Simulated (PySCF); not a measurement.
Gas-phase reaction: 3 GeH4 + 3 C4H8 (trans-2-butene) ⇌ Ge3H8 + 4 C3H7 (n-propyl)

Computed with PySCF and rigid-rotor harmonic-oscillator thermochemistry at 1 bar. † marks an energy on the PBE0/def2-TZVP geometry and frequencies; other levels use their own. MP2 and CCSD(T) freeze the core. 6-31G* has spherical d functions here. Open shells (unrestricted): C3H7 (n-propyl) (multiplicity 2); the rest are closed-shell singlets. B3LYP is the form with VWN-RPA correlation. Ge: all electrons, no relativistic terms. No R ln 2 is added for the mirror-image form of C3H7 (n-propyl). MP2 isn't extrapolated to the basis-set limit; its ΔH°(298 K) is 413.1 kJ in def2-SVP and 406.6 kJ in def2-TZVPP. CCSD(T) isn't extrapolated to the basis-set limit. The harmonic model lacks anharmonicity and excited electronic states, which grow with temperature; levels with a mode under 35 cm⁻¹ are left out. Internal rotation in C4H8 (trans-2-butene), Ge3H8, C3H7 (n-propyl) is treated as a harmonic vibration of one conformer, which makes the entropy rough.

```json
[
 {"level": "B3LYP/6-31G*", "ΔE electronic, kJ": "364", "ΔH°(298 K), kJ": "375", "ΔS°(298 K), J/K": "8", "ΔG°(2500 K), kJ": "281"},
 {"level": "BLYP/def2-TZVP†", "ΔE electronic, kJ": "405", "ΔH°(298 K), kJ": "415", "ΔS°(298 K), J/K": "12", "ΔG°(2500 K), kJ": "312"},
 {"level": "CCSD(T)/def2-SVP†", "ΔE electronic, kJ": "398", "ΔH°(298 K), kJ": "408", "ΔS°(298 K), J/K": "12", "ΔG°(2500 K), kJ": "304"},
 {"level": "M06-2X/def2-TZVP†", "ΔE electronic, kJ": "377", "ΔH°(298 K), kJ": "388", "ΔS°(298 K), J/K": "12", "ΔG°(2500 K), kJ": "284"},
 {"level": "MP2/def2-TZVPP†", "ΔE electronic, kJ": "396", "ΔH°(298 K), kJ": "407", "ΔS°(298 K), J/K": "12", "ΔG°(2500 K), kJ": "303"},
 {"level": "PBE0/def2-QZVP†", "ΔE electronic, kJ": "328", "ΔH°(298 K), kJ": "338", "ΔS°(298 K), J/K": "12", "ΔG°(2500 K), kJ": "235"},
 {"level": "PBE0/def2-SVP†", "ΔE electronic, kJ": "333", "ΔH°(298 K), kJ": "343", "ΔS°(298 K), J/K": "12", "ΔG°(2500 K), kJ": "240"},
 {"level": "LDA/def2-TZVP†", "ΔE electronic, kJ": "416", "ΔH°(298 K), kJ": "426", "ΔS°(298 K), J/K": "12", "ΔG°(2500 K), kJ": "322"}
]
```
ΔH° is lowest at PBE0/def2-QZVP† and highest at LDA/def2-TZVP†. No reference value is set beside these.
